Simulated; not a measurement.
Input:
A basis named .json is the Basis Set Exchange file of that set.

Input for the program:
```yaml
crystal:
  periodic: [false, false, false]
  atoms:
    - {symbol: C, position_ang: [-0.43925231, 0.08121177, 0.15999257]}
    - {symbol: C, position_ang: [0.75576446, -0.13973056, -0.27527846]}
    - {symbol: H, position_ang: [-0.61641144, 0.83013740, 0.92817377]}
    - {symbol: H, position_ang: [-1.28266149, -0.47902467, -0.23645844]}
basis:
  gaussian:
    orbitals: def2-QZVPPD.json
    fitting: {mean_field: def2-universal-jkfit, correlation: def2-QZVPPD-RIFIT.json}
total_charge: 1
magnetization: {spin_polarized: true, initial_magnetization: 1}
correlation: {method: mp2, electrons: outside_noble_gas}
```

Task: What final total energy does it print?

Result: -76.66265 Eh (RI-MP2/def2-QZVPPD). The basis has 192 functions.

This state (charge 1, doublet) is run at the relaxed geometry of the species with charge 0 and multiplicity 1.

The determinant is spin-contaminated: <S^2> is 1.07 against 0.75 for a pure state.
